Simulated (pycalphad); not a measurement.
CALPHAD calculation (pycalphad, COST 507 light-alloy database (1999)), 1 atm. The data set is of 1999 and partly superseded. Diffusion is slow at the low end, where real alloys seldom reach equilibrium.

Molar enthalpy of Mn-81.4Ti (wt.%) in equilibrium (SER reference):

```json
[
 {"T (K)": "2150", "H (kJ/mol)": "77.05", "phases": "liquid"},
 {"T (K)": "2050", "H (kJ/mol)": "72.40", "phases": "liquid"},
 {"T (K)": "1950", "H (kJ/mol)": "67.74", "phases": "liquid"},
 {"T (K)": "1850", "H (kJ/mol)": "63.09", "phases": "liquid"},
 {"T (K)": "1800", "H (kJ/mol)": "60.79", "phases": "liquid"},
 {"T (K)": "1750", "H (kJ/mol)": "58.51", "phases": "liquid"},
 {"T (K)": "1650", "H (kJ/mol)": "48.60", "phases": "bcc + liquid"},
 {"T (K)": "1550", "H (kJ/mol)": "40.57", "phases": "bcc"},
 {"T (K)": "1500", "H (kJ/mol)": "38.84", "phases": "bcc"},
 {"T (K)": "1450", "H (kJ/mol)": "37.14", "phases": "bcc"},
 {"T (K)": "1350", "H (kJ/mol)": "33.82", "phases": "bcc"},
 {"T (K)": "1250", "H (kJ/mol)": "30.59", "phases": "bcc"},
 {"T (K)": "1150", "H (kJ/mol)": "27.44", "phases": "bcc"},
 {"T (K)": "1050", "H (kJ/mol)": "24.35", "phases": "bcc"},
 {"T (K)": "950", "H (kJ/mol)": "21.33", "phases": "bcc"},
 {"T (K)": "850", "H (kJ/mol)": "18.37", "phases": "bcc"},
 {"T (K)": "750", "H (kJ/mol)": "11.06", "phases": "hcp + ALPHA_TIMN"},
 {"T (K)": "650", "H (kJ/mol)": "7.96", "phases": "hcp + ALPHA_TIMN"},
 {"T (K)": "550", "H (kJ/mol)": "4.99", "phases": "hcp + ALPHA_TIMN"}
]
```

Cooling from 1750 K to 1550 K, across the freezing range, releases 17.9 kJ/mol, or 366 J/g. The slope is 46 J/(mol K) in the liquid and 35 J/(mol K) just below the solidus, where it includes any heat of precipitation. Liquidus 1724 K, solidus 1579 K. Changes were sought between steps of 50 K, so a narrower field can be missed.

Database names, with the compositions (at.%) that they take in these runs: ALPHA_TIMN: Mn 50 Ti 50.
